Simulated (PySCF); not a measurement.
```xyz
8

Si     2.1273    -0.0333    -0.0494
B      0.2878    -0.1081    -0.0133
Si    -1.6730    -0.0382     0.0318
H      2.8573     1.2592     0.0636
H      2.9617    -1.2583    -0.1896
H     -1.9311     1.4369     0.1799
H     -2.2892    -0.7457     1.1986
H     -2.3407    -0.5124    -1.2216
```

Charge 0, multiplicity 1.

**Question.** Give the Mulliken and meta-Löwdin atomic charges from PySCF with PBE-D3(BJ)/def2-TZVP.

**Answer.** 
```
atom  Mulliken (e)  meta-Löwdin (e)
----  ------------  ---------------
Si1          -0.14             0.16
B2            0.13            -0.25
Si3          -0.01             0.30
H4            0.02            -0.02
H5            0.02            -0.02
H6            0.00            -0.04
H7           -0.01            -0.06
H8           -0.01            -0.06
```
